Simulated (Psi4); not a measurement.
Two rigid molecules brought together: C3H6 ··· Na+ (SMILES C1CC1 and [Na+]) (charge +1). Monomers: optimised at B3LYP-D3(BJ) (def2-TZVP), held rigid. Orientation: lowest of the rigid-body minima from ten starts at GFN2-xTB (searched outside a hard wall at short contacts). R is the distance of the centres of mass, along which the second monomer moves. The shortest distances reach bonding range, where SAPT0 and rigid monomers are unreliable.

Calculation: SAPT0/jun-cc-pVDZ, all electrons correlated (Psi4).

Components in kcal/mol:

```csv
R / Å,electrostatics,exchange,induction,dispersion,total
2.56,-16.44,25.42,-12.38,-0.39,-3.79
2.71,-12.50,15.05,-11.02,-0.27,-8.73
2.94,-8.59,6.64,-9.15,-0.15,-11.26
3.14,-6.43,3.18,-7.70,-0.10,-11.04
3.37,-4.81,1.32,-6.22,-0.06,-9.77
3.65,-3.58,0.44,-4.72,-0.04,-7.90
3.97,-2.70,0.12,-3.40,-0.02,-6.01
4.44,-1.88,0.02,-2.13,-0.01,-4.01
5.12,-1.17,0.00,-1.16,0.00,-2.33
6.14,-0.63,0.00,-0.55,0.00,-1.17
7.42,-0.33,0.00,-0.25,0.00,-0.58
```
